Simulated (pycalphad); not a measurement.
An equivalent pycalphad script:

```python
from pycalphad import Database, equilibrium, calculate, variables as v
import numpy as np
db = Database('COST507.tdb')
comps = ['AL', 'SN', 'ZN', 'VA']
phases = ['BCT_A5', 'FCC_A1', 'HCP_ZN', 'LIQUID']
eq = equilibrium(db, comps, phases, {v.X('SN'): 0.0183, v.X('ZN'): 0.014, v.T: np.arange(1100, 349, -40), v.P: 101325, v.N: 1}, output=['HM', 'SM'])
```

CALPHAD calculation (pycalphad, COST 507 light-alloy database (1999)), 1 atm. The data set is of 1999 and partly superseded. Amounts are mole fractions of atoms.

Results at three of the temperatures:

```
T = 1020.00 K, P = 101325 Pa, N = 1 mol of atoms
G = -45975 J/mol, H = 32002 J/mol, S = 76.45 J/(mol K)  (SER reference)
chemical potentials (J/mol): Al -44416, Sn -94471, Zn -90357
phase             fraction      x(Al)      x(Sn)      x(Zn)
LIQUID              1.0000     0.9677     0.0183     0.0140
```

```
T = 900.00 K, P = 101325 Pa, N = 1 mol of atoms
G = -37112 J/mol, H = 21546 J/mol, S = 65.18 J/(mol K)  (SER reference)
chemical potentials (J/mol): Al -35932, Sn -72495, Zn -72449
phase             fraction      x(Al)      x(Sn)      x(Zn)
FCC_A1              0.6213     0.9905     0.0011     0.0084
LIQUID              0.3787     0.9302     0.0465     0.0233
```

```
T = 700.00 K, P = 101325 Pa, N = 1 mol of atoms
G = -25639 J/mol, H = 11258 J/mol, S = 52.71 J/(mol K)  (SER reference)
chemical potentials (J/mol): Al -24951, Sn -45136, Zn -47696
phase             fraction      x(Al)      x(Sn)      x(Zn)
FCC_A1              0.9782     0.9860   0.000648     0.0133
LIQUID              0.0218     0.1470     0.8090     0.0441
```

Changes of the phase set, refined by bisection:

| T (°C) | phases above | phases below |
|---|---|---|
| 644.0 | liquid | fcc + liquid |
| 219.9 | fcc + liquid | bct (Sn) + fcc + liquid |
| 219.5 | bct (Sn) + fcc + liquid | bct (Sn) + fcc |

FCC_A1 is fcc.
